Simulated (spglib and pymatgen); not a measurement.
Space group I2₁2₁2₁ (No. 24); a = 5.8849 Å, b = 5.8989 Å, c = 11.6618 Å, α = β = γ = 90.00°

```csv
atom,site,symmetry,x,y,z
Ga,4c,..2,0.0000,0.2500,0.1163
Cu,4c,..2,0.0000,0.2500,0.6158
Te,4a,2..,0.7365,0.0000,0.2500
Se,4b,.2.,0.2500,0.0059,0.5000
```

All Ga atoms are moved by 0.15 Å along [010], the rest is kept.

Question: Give the symmetry of the changed crystal and its independent sites.

Answer: Monoclinic, point group 2 (order 2, from 4), Pearson symbol mS16. Geometry alone; nothing is said of energy. Sites in one of the equivalent settings:

Space group C2 (No. 5); a = 13.063 Å, b = 5.899 Å, c = 5.885 Å, α = 90.00°, β = 116.78°, γ = 90.00°

| atom | site | symmetry | x | y | z |
|---|---|---|---|---|---|
| Ga | 4c | 1 | 0.1163 | 0.2754 | 0.3663 |
| Cu | 4c | 1 | 0.3842 | 0.2500 | 0.1342 |
| Te | 4c | 1 | 0.2500 | 0.5000 | 0.2365 |
| Se | 2b | 2 | 0.5000 | 0.0059 | 0.5000 |
| Se | 2a | 2 | 0.0000 | 0.9941 | 0.0000 |

Coordinates from mp-1224994 of the Materials Project (computed, not measured). Worked out with spglib and pymatgen to 0.01 Å.
